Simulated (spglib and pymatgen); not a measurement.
```
HfMnF6
1.0
    0.00000     4.08922     4.08922
    4.08922     0.00000     4.08922
    4.08922     4.08922     0.00000
Hf Mn F
1 1 6
Direct
  0.50000   0.50000   0.50000
  0.00000   0.00000   0.00000
  0.74322   0.25678   0.25678
  0.25678   0.74322   0.74322
  0.25678   0.74322   0.25678
  0.74322   0.25678   0.74322
  0.25678   0.25678   0.74322
  0.74322   0.74322   0.25678
```

Compute the reciprocal basis b1, b2, b3 (a_i·b_j = 2π δ_ij).

rows in 1/Å:
```
-0.7683   0.7683   0.7683
 0.7683  -0.7683   0.7683
 0.7683   0.7683  -0.7683
```

Zone volume 1.814 Å⁻³.

How many irreducible k-points remain of a Γ-centred 5×5×5 mesh, with time reversal?

10 of 125.

Structure: Materials Project mp-1205992, relaxed with DFT. Analysis: spglib and pymatgen, 0.01 Å.
